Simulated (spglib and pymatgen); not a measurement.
Total pair distribution g(r) of the ideal crystal, all pairs weighted alike, broadened by a Gaussian of σ = 0.08 Å:

```
r (Å) | g(r)
      2.2 |  0.00
      2.3 |  0.01
      2.4 | ## 0.21
      2.5 | ############## 1.79
      2.6 | ############################## 3.77
      2.7 | ###################### 2.74
      2.8 | #################### 2.55
      2.9 | ################# 2.14
      3.0 | #### 0.55
      3.1 | ## 0.25
      3.2 | ######### 1.13
      3.3 | ############## 1.76
      3.4 | ######### 1.18
      3.5 | ######### 1.09
      3.6 | ######## 1.05
      3.7 | ### 0.32
      3.8 | ## 0.29
      3.9 | #### 0.51
      4.0 | ## 0.20
      4.1 |  0.06
      4.2 | ### 0.40
      4.3 | ########## 1.27
      4.4 | ################ 2.04
      4.5 | ############# 1.58
      4.6 | ####### 0.92
      4.7 | ########## 1.24
      4.8 | ########## 1.20
      4.9 | ######## 1.04
      5.0 | ########## 1.25
      5.1 | ######## 1.00
      5.2 | ##### 0.69
      5.3 | ###### 0.81
      5.4 | ####### 0.91
      5.5 | ###### 0.78
      5.6 | ###### 0.74
      5.7 | ####### 0.85
      5.8 | ####### 0.87
      5.9 | ######### 1.18
      6.0 | ############# 1.68
```

Task: Pick the candidate that matches the pair distribution.
A. GdAlO3, Pnma (No. 62), a = 5.3053 Å, b = 7.4456 Å, c = 5.2427 Å, α = β = γ = 90.00°
B. GdAl7Au3, R-3c, hexagonal axes (No. 167), a = b = 8.0654 Å, c = 20.9785 Å, α = β = 90.00°, γ = 120.00°
C. GdAlGa, P-6m2 (No. 187), a = b = 4.4499 Å, c = 3.7145 Å, α = β = 90.00°, γ = 120.00°

Result: B, GdAl7Au3, R-3c, hexagonal axes (No. 167), a = b = 8.0654 Å, c = 20.9785 Å, α = β = 90.00°, γ = 120.00°

Other candidates: GdAlGa, DFT-relaxed, Materials Project mp-1224663; GdAlO3, DFT-relaxed, Materials Project mp-5223.

Structure: Materials Project mp-22711, relaxed with DFT. By spglib and pymatgen, symprec 0.01 Å.
